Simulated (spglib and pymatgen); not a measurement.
Cs2KTlF6 in Fm-3m

Space group Fm-3m (No. 225); a = b = c = 9.567 Å, α = β = γ = 90.00°

| atom | site | symmetry | x | y | z |
|---|---|---|---|---|---|
| K | 4b | m-3m | 0.5000 | 0.5000 | 0.5000 |
| Cs | 8c | -43m | 0.2500 | 0.2500 | 0.2500 |
| Tl | 4a | m-3m | 0.0000 | 0.0000 | 0.0000 |
| F | 24e | 4m.m | 0.0000 | 0.0000 | 0.2303 |

Problem. Expand the sites to the full conventional cell.

Solution. 40 atoms, in fractional coordinates:

```
atom       x       y       z
----  ------  ------  ------
K     0.0000  0.0000  0.5000
K     0.0000  0.5000  0.0000
K     0.5000  0.0000  0.0000
K     0.5000  0.5000  0.5000
Cs    0.2500  0.2500  0.2500
Cs    0.2500  0.2500  0.7500
Cs    0.2500  0.7500  0.2500
Cs    0.2500  0.7500  0.7500
Cs    0.7500  0.2500  0.2500
Cs    0.7500  0.2500  0.7500
Cs    0.7500  0.7500  0.2500
Cs    0.7500  0.7500  0.7500
Tl    0.0000  0.0000  0.0000
Tl    0.0000  0.5000  0.5000
Tl    0.5000  0.0000  0.5000
Tl    0.5000  0.5000  0.0000
F     0.0000  0.0000  0.2303
F     0.0000  0.0000  0.7697
F     0.0000  0.2303  0.0000
F     0.0000  0.2697  0.5000
F     0.0000  0.5000  0.2697
F     0.0000  0.5000  0.7303
F     0.0000  0.7303  0.5000
F     0.0000  0.7697  0.0000
F     0.2303  0.0000  0.0000
F     0.2303  0.5000  0.5000
F     0.2697  0.0000  0.5000
F     0.2697  0.5000  0.0000
F     0.5000  0.0000  0.2697
F     0.5000  0.0000  0.7303
F     0.5000  0.2303  0.5000
F     0.5000  0.2697  0.0000
F     0.5000  0.5000  0.2303
F     0.5000  0.5000  0.7697
F     0.5000  0.7303  0.0000
F     0.5000  0.7697  0.5000
F     0.7303  0.0000  0.5000
F     0.7303  0.5000  0.0000
F     0.7697  0.0000  0.0000
F     0.7697  0.5000  0.5000
```

The structure is the DFT-relaxed one (GGA, GGA+U or r2SCAN) of Materials Project entry mp-989526. (spglib and pymatgen; tolerance 0.01 Å.)
